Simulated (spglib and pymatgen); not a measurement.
**Ba$_{2}$Cd: a form to analyse**

A powder of Ba2Cd is tetragonal.

Simulated powder pattern, Cu Kα, λ = 1.54184 Å (kinematic, ideal powder, no thermal factors, no anomalous dispersion; the 18 strongest lines at most, above 1 %, up to 2θ = 90°):

```csv
2θ (°),I/Imax (%)
11.45,17
21.50,7.1
23.01,7.7
27.05,100
29.46,56
35.80,33
37.70,8.6
42.15,21
46.23,9.2
47.01,7.2
50.80,34
56.46,34
64.96,11
69.29,9.4
70.50,7.9
83.40,8.2
85.68,9.7
87.97,15
```

**Question.** Assign Miller indices and find the cell.

**Answer.** Centring I, a = b = 4.2882 Å, c = 15.4628 Å, α = β = γ = 90.00°. Lines: 11.45° (002), 21.50° (101), 23.01° (004), 27.05° (103), 29.46° (110), 35.80° (105), 37.70° (114), 42.15° (200), 46.23° (116)+(107), 47.01° (008), 50.80° (213), 56.46° (215)+(118), 64.96° (208), 69.29° (310), 70.50° (1 0 11), 83.40° (323), 85.68° (2 1 11), 87.97° (318)+(325). The structure behind the pattern has space group I4/mmm (No. 139); the lines alone need not fix it.

Coordinates from mp-8093 of the Materials Project (computed, not measured). By spglib and pymatgen, symprec 0.01 Å.
